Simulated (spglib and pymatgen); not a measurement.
This cell was written in a non-standard basis with a shifted origin.

```xyz
20
Lattice="-4.6454 -4.6454 11.8776 4.6454 0.0000 0.0000 4.6454 4.6454 0.0000" Properties=species:S:1:pos:R:3 pbc="T T T"
Ba     6.7853     3.4364     2.5518
Ba     4.4626     1.1137     7.0187
Br     4.4626     1.1137     3.6604
Br     2.1399    -1.2090     5.9100
H      0.6504    -1.2090     9.2133
H     -1.0159    -1.2090     9.2133
H      4.4626     4.2696     0.3572
H      2.1399     0.2806     9.2133
H      1.3067     1.1137     0.3572
H     -0.1828    -3.5317    10.6041
H      2.1399    -1.2090    10.8440
H      4.4626     2.6033     0.3572
H      2.9730     1.1137     0.3572
H     -2.5055    -2.6985     9.2133
O      4.4626     3.4364     0.9457
O      2.1399    -1.2090     9.8719
O      2.1399     1.1137     8.6248
O      2.1399     1.1137     0.9457
O     -0.1828    -1.2090     8.6248
O     -0.1828    -3.5317    11.5761
```

Problem. Determine the space group and list the independent atoms.

Solution. Tetragonal, point group 4/mmm, Pearson symbol tP20; the primitive cell holds 20 atoms. Sites, in one of the equivalent choices of origin:

Space group P4/nmm, origin choice 1 (No. 129); a = b = 4.6454 Å, c = 11.8776 Å, α = β = γ = 90.00°

| atom | site | symmetry | x | y | z |
|---|---|---|---|---|---|
| Ba | 2c | 4mm | 0.5000 | 0.0000 | 0.1880 |
| H | 8i | .m. | 0.0000 | 0.1793 | 0.3728 |
| H | 2c | 4mm | 0.5000 | 0.0000 | 0.4899 |
| Br | 2c | 4mm | 0.0000 | 0.5000 | 0.0947 |
| O | 4f | 2mm. | 0.0000 | 0.0000 | 0.3233 |
| O | 2c | 4mm | 0.0000 | 0.5000 | 0.4283 |

The structure is the DFT-relaxed one (GGA, GGA+U or r2SCAN) of Materials Project entry mp-642844. (spglib and pymatgen; tolerance 0.01 Å.)
